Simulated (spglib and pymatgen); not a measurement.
## PrPS in Pnma

```cif
data_P8Pr8S8
_chemical_formula_sum 'Pr8 P8 S8'
_space_group_name_H-M_alt 'Pnma'
_space_group_IT_number 62
_space_group_name_Hall '-P 2ac 2n'
_cell_length_a 5.63357
_cell_length_b 5.56012
_cell_length_c 17.29462
_cell_angle_alpha 90.000
_cell_angle_beta 90.000
_cell_angle_gamma 90.000
loop_
_atom_site_label
_atom_site_type_symbol
_atom_site_symmetry_multiplicity
_atom_site_Wyckoff_symbol
_atom_site_fract_x
_atom_site_fract_y
_atom_site_fract_z
_atom_site_occupancy
Pr1 Pr 4 c 0.01713 0.75000 0.13737 1
Pr2 Pr 4 c 0.01705 0.25000 0.35168 1
P1 P 8 d 0.30804 0.04728 0.00280 1
S1 S 4 c 0.01552 0.75000 0.31069 1
S2 S 4 c 0.01271 0.25000 0.18232 1
```

Q: Do the factor-group analysis of the Γ-point phonons.

A: Point group mmm, 24 atoms in the primitive cell, 72 modes. Γ = 11Ag + 7B1g + 11B2g + 7B3g + 7Au + 11B1u + 7B2u + 11B3u. Acoustic: B1u + B2u + B3u. IR active: 10B1u + 6B2u + 10B3u. Raman active: 11Ag + 7B1g + 11B2g + 7B3g. Silent: 7Au. (Labels as in phonopy's character tables, standard setting.)

Q: State what symmetry allows for the dielectric, piezoelectric and elastic tensors.

A: 
| Item | Value |
|---|---|
| Point group | mmm |
| Centre of inversion | yes |
| Chiral (Sohncke) group | no |
| Spontaneous polarisation | forbidden |
| Dielectric tensor | 3 independent; non-zero ε11, ε22, ε33 |
| Piezoelectric tensor | all zero |
| Elastic tensor | 9 independent; non-zero C11, C12, C13, C22, C23, C33, C44, C55, C66 |

(Cartesian frame: a along x, b in the xy plane; Voigt indices.)

Coordinates from mp-1190998 of the Materials Project (computed, not measured). (spglib and pymatgen; tolerance 0.01 Å.)
